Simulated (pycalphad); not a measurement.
CALPHAD calculation (pycalphad, COST 507 light-alloy database (1999)), 1 atm. The data set is of 1999 and partly superseded. Phase fractions are per mole of atoms.

Problem. Give the equilibrium state of Sn-57.79Zr (wt.%) at 887 °C.

Solution. SN3ZR5, fraction 0.911, with 56.2 Zr wt.%; SNZR4, fraction 0.089, with 75.5 Zr wt.%.

Problem. Give the equilibrium state of Sn-57.79Zr (wt.%) at 1367 °C.

Solution. 
```
T = 1640.00 K, P = 101325 Pa, N = 1 mol of atoms
G = -197929 J/mol, H = -38881 J/mol, S = 96.98 J/(mol K)  (SER reference)
chemical potentials (J/mol): Sn -348582, Zr -113370
phase             fraction      x(Sn)      x(Zr)
SN3ZR5              0.9400     0.3750     0.6250
BCC_A2              0.0600     0.1167     0.8833
```

Database names, with the compositions (at.%) that they take in these runs: SN3ZR5: Zr 62 Sn 37; SNZR4: Zr 80 Sn 20. BCC_A2 is bcc.
